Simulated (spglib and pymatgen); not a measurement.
# Nd2MgNi2: one structure

A powder of Nd₂MgNi₂ is tetragonal.

Simulated powder pattern, Cu Kα, λ = 1.54184 Å (kinematic, ideal powder, no thermal factors, no anomalous dispersion; the 18 strongest lines at most, above 1 %, up to 2θ = 90°):

```
2θ (°)  I/Imax (%)
------  ----------
16.77           20
23.00          7.1
23.80           13
26.66           17
33.33           30
35.49          100
38.06           21
47.00           13
50.31           15
51.88          8.6
56.01           16
57.46          9.7
62.00          9.8
68.42          6.5
71.30           10
72.30          7.2
78.60          6.5
79.73          9.1
```

Task: Assign Miller indices and find the cell.

Result: Centring P, a = b = 7.477 Å, c = 3.867 Å, α = β = γ = 90.00°. Lines: 16.77° (110), 23.00° (001), 23.80° (200), 26.66° (210), 33.33° (201), 35.49° (211), 38.06° (310), 47.00° (002), 50.31° (410), 51.88° (330), 56.01° (411), 57.46° (331), 62.00° (312), 68.42° (511), 71.30° (412), 72.30° (521), 78.60° (531), 79.73° (213). The structure behind the pattern has space group P4/mbm (No. 127); the lines alone need not fix it.

Coordinates from mp-5925 of the Materials Project (computed, not measured). By spglib and pymatgen, symprec 0.01 Å.
